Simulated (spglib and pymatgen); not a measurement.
NiH12(ClO3)2: a form to analyse

The cell below is in an arbitrary setting: basis, origin, orientation and order of atoms are not standard.

```xyz
21
Lattice="7.8989 6.6206 -3.2517 4.6084 1.5133 -4.3472 3.2711 5.9968 -8.3747" Properties=species:S:1:pos:R:3 pbc="T T T"
Cl    11.6996     9.6236   -11.2525
Cl     4.6740     3.2893    -4.1348
H      6.0617     4.9434    -7.4083
H      5.7922     4.9582    -3.1795
H      2.7532     1.8200    -2.2207
H      9.0121     9.5796    -8.8194
H      8.5173     7.7276    -9.9656
H      5.9731     6.4414    -7.8606
H     10.1781     9.2260    -9.8296
H      3.6523     4.6698    -5.5484
H     10.3120     7.9695    -7.9789
H      6.1956     3.6869    -5.5576
H      8.1130     6.7298    -5.4917
H      7.8563     5.1853    -5.4216
Ni    11.4676    12.0085   -11.3333
O      6.8440     4.0690    -6.1899
O      9.5296     8.8439    -9.1973
O      8.0035     6.9896   -10.3852
O      5.6148     5.5519    -8.0523
O     10.7589     7.3610    -7.3349
O      8.3702     5.9233    -5.0021
```

Task: Determine the space group and list the independent atoms.

Result: Monoclinic, point group 2/m, Pearson symbol mS42; the primitive cell holds 21 atoms. Sites, in one of the equivalent choices of origin:

Space group C2/m (No. 12); a = 10.2173 Å, b = 6.9318 Å, c = 6.5134 Å, α = γ = 90.00°, β = 123.02°

| atom | site | symmetry | x | y | z |
|---|---|---|---|---|---|
| Ni | 2a | 2/m | 0.0000 | 0.0000 | 0.0000 |
| H | 4i | m | 0.2364 | 0.5000 | 0.1681 |
| H | 4i | m | 0.1813 | 0.0000 | 0.5440 |
| H | 8j | 1 | 0.4436 | 0.2312 | 0.2279 |
| H | 8j | 1 | 0.1105 | 0.3061 | 0.2804 |
| Cl | 4i | m | 0.2750 | 0.0000 | 0.1669 |
| O | 4i | m | 0.2825 | 0.0000 | 0.6992 |
| O | 8j | 1 | 0.0365 | 0.2023 | 0.2563 |

The structure is the DFT-relaxed one (GGA, GGA+U or r2SCAN) of Materials Project entry mp-24231. (spglib and pymatgen; tolerance 0.01 Å.)
